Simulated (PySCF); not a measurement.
Stepwise substitution at one centre (In F-NH2). Isolated molecules, 0 K electronic values unless said otherwise. One relaxed conformer stands for each flexible species; it need not be the lowest. Strings in code marks are SMILES.

All values below come from r2SCAN-D4/def2-TZVP (PySCF). Excitations are Tamm–Dancoff values on a coarser integration grid. The basis has no diffuse functions, so Rydberg states are missing or too high.

| species | HOMO–LUMO gap (eV) | T1 excitation (TDA) (eV) | S1 oscillator strength |
|---|---|---|---|
| 0 of 3 F replaced by NH2 | 5.45 | 5.06 | 0.000 |
| 1 of 3 F replaced by NH2 | 4.36 | 3.76 | (withheld) |
| 2 of 3 F replaced by NH2 (`[NH2][In]([NH2])[F]`) | 4.59 | 4.13 | 0.006 |
| 3 of 3 F replaced by NH2 (`[NH2][In]([NH2])[NH2]`) | (withheld) | 3.98 | (withheld) |

Problem. Fill in the missing entries.

Solution. 
- 1 of 3 F replaced by NH2, S1 oscillator strength: 0.060
- 3 of 3 F replaced by NH2 (`[NH2][In]([NH2])[NH2]`), HOMO–LUMO gap (eV): 4.46
- 3 of 3 F replaced by NH2 (`[NH2][In]([NH2])[NH2]`), S1 oscillator strength: 0.003
